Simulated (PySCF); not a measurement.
Excitations are Tamm–Dancoff values on a coarser integration grid. The basis has no diffuse functions, so Rydberg states are missing or too high.

C$_{4}$H$_{5}$NO, SMILES `OC(CC#N)=C` (charge 0, multiplicity 1)

Calculation: PySCF with CAM-B3LYP-D3(BJ)/def2-TZVP.

```yaml
HOMO: -8.74 eV
dipole_moment: 4.53 D
LUMO: 1.13 eV
HOMO–LUMO gap: 9.87 eV
S1 excitation (TDA): 6.50 eV
S1 oscillator strength: 0.003
brightest of the four lowest singlets (TDA): 7.74 eV
T1 excitation (TDA): 4.39 eV
S1–T1 gap (TDA): 2.11 eV
vertical ionisation energy (Delta-SCF): 9.71 eV
total_energy: -7764.87 eV
cost: roughly 100 core-seconds
```

Bond lengths (Å): C1–C2 1.323, C1–H7 1.078, C1–H8 1.082, C2–O3 1.354, C2–C4 1.501, O3–H9 0.963, C4–C5 1.461, C4–H10 1.092, C4–H11 1.088, C5–N6 1.143. Angles (°): C2–C1–H7 120.6, C2–C1–H8 121.6, H7–C1–H8 117.8, C1–C2–O3 125.6, C1–C2–C4 124.0, O3–C2–C4 110.4, C2–O3–H9 110.3, C2–C4–C5 112.6, C2–C4–H10 109.2, C2–C4–H11 110.0, C5–C4–H10 108.2, C5–C4–H11 108.8, H10–C4–H11 108.0, C4–C5–N6 179.0.
Charge 0, spin multiplicity 1.
